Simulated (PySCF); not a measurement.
Gas-phase reaction: 2 SH + C₂H₆ ⇌ 2 CH₃SH

Computed with PySCF and rigid-rotor harmonic-oscillator thermochemistry at 1 bar. † marks an energy on the PBE0/def2-TZVP geometry and frequencies; other levels use their own. MP2 freezes the core. 6-31G* has spherical d functions here. Open shells (unrestricted): SH (multiplicity 2); the rest are closed-shell singlets. Spin-orbit splitting is ignored; it lowers the true energy and changes the entropy of SH. B3LYP is the form with VWN-RPA correlation. MP2 isn't extrapolated to the basis-set limit.

| level | ΔH°(298 K), kJ |
|---|---|
| B3LYP/6-31G* | -218 |
| BLYP/def2-TZVP† | -224 |
| MP2/def2-SVP† | -208 |
| PBE/def2-SVP | ___ |
| PBE/def2-TZVP† | ___ |
| PBE0/def2-QZVP† | ___ |

**Question.** Some entries are withheld; supply them.

**Answer.** 
- PBE/def2-SVP, ΔH°(298 K), kJ: -248
- PBE/def2-TZVP†, ΔH°(298 K), kJ: -258
- PBE0/def2-QZVP†, ΔH°(298 K), kJ: -247
